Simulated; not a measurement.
**Worked sum: energy of one form of YNbN3 over another**

Subject: the energy of one form of YNbN3 over another. The value is E(A) − E(B), in meV per atom.

A: YNbN3 (cubic perovskite, Pm-3m), 5 atoms in the cell; this is a structure built by hand that this text hasn't matched to a measured one; spin state with PBE: run without spin.
```
CELL_PARAMETERS angstrom
      4.04717     0.00000     0.00000
      0.00000     4.04717     0.00000
      0.00000     0.00000     4.04717
ATOMIC_POSITIONS crystal
  Y  0.00000 0.00000 0.00000
  Nb 0.50000 0.50000 0.50000
  N  0.50000 0.50000 0.00000
  N  0.50000 0.00000 0.50000
  N  0.00000 0.50000 0.50000
```

B: YNbN3 (R3c), 10 atoms in the cell; this is a structure built by hand that this text hasn't matched to a measured one; metallic (partly filled levels) with PBE; spin state with PBE: parallel moments, net moment 1.9 μB a cell.
```
CELL_PARAMETERS angstrom
      2.81578     1.62569     4.76863
     -2.81578     1.62569     4.76863
      0.00000    -3.25138     4.76863
ATOMIC_POSITIONS crystal
  Y  0.48135 0.48135 0.48135
  Y  0.98135 0.98135 0.98135
  Nb 0.21089 0.21089 0.21089
  Nb 0.71089 0.71089 0.71089
  N  0.03924 0.43153 0.85530
  N  0.43153 0.85530 0.03924
  N  0.85530 0.03924 0.43153
  N  0.93153 0.53924 0.35530
  N  0.35530 0.93153 0.53924
  N  0.53924 0.35530 0.93153
```

Method: PAW, neutral cells at 0 K with nuclei at rest, on structures from PBE. The program runs with its default PAW set. Other levels take these structures, unless marked own geometry. The lattices are those relaxed with PBE, so at other levels the solids can be strained, which adds to the spread. A dispersion term (D3(BJ), or D4 for r2SCAN) was computed beside these levels and is taken off wherever the name lacks it. The PAW files were made for PBE and serve at the other functionals too. Space groups of crystals are read within 0.01 Å. The d electrons get no Hubbard U. No search over spin orders was made beyond those shown. Where moments are parallel, another order may lie lower. No phonons were computed, so the higher form may be unstable once its symmetry is let go.

Total energies of the cells in eV, at zero smearing width. They compare only within one column; the weights balance every element.

```csv
cell,atoms,weight,r2SCAN,r2SCAN (own geometry)
A: YNbN3 (cubic perovskite),5,+2,-9582.38802,-9582.39426
B: YNbN3 (R3c),10,−1,-19166.80252,-19166.81113
```

r2SCAN: 2 × (-9582.38802) − (-19166.80252) = 2.026 eV; dividing by 10 atoms gives 203 meV/atom.

r2SCAN (own geometry): 2 × (-9582.39426) − (-19166.81113) = 2.023 eV; dividing by 10 atoms gives 202 meV/atom.
